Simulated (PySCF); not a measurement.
Gas-phase reaction: GaNH2 + 2 H2 = GaH3.NH3

Energies from PySCF (xtb for GFN2), thermal terms from the rigid-rotor harmonic-oscillator model, ideal gas at 1 bar. † marks an energy on the PBE0/def2-TZVP geometry and frequencies; other levels use their own. 6-31G* has spherical d functions here. All species are closed-shell singlets. B3LYP is the form with VWN-RPA correlation. Ga: all electrons, no relativistic terms. Adducts (GaH3.NH3) have no counterpoise correction, and HF, PBE, BLYP, B3LYP and PBE0 lack dispersion. GaNH2, GaH3.NH3: computed as isolated molecules; such fragments, hydroxides, amides, oligomers or adducts are transient or little studied in the gas.

B3LYP/6-31G* gives ΔH°(298 K) = -76 kJ.

What do HF/def2-TZVP†, GFN2-xTB, PBE0/def2-QZVP† give?

HF/def2-TZVP†: -99 kJ; GFN2-xTB: -83 kJ; PBE0/def2-QZVP†: -103 kJ. For scale, ΔH°(298 K) is -76 kJ at this level, -94 kJ at ωB97M-V/def2-TZVP†, and runs from -143 to -37 kJ over the 20 levels computed († marks an energy on the PBE0/def2-TZVP geometry).
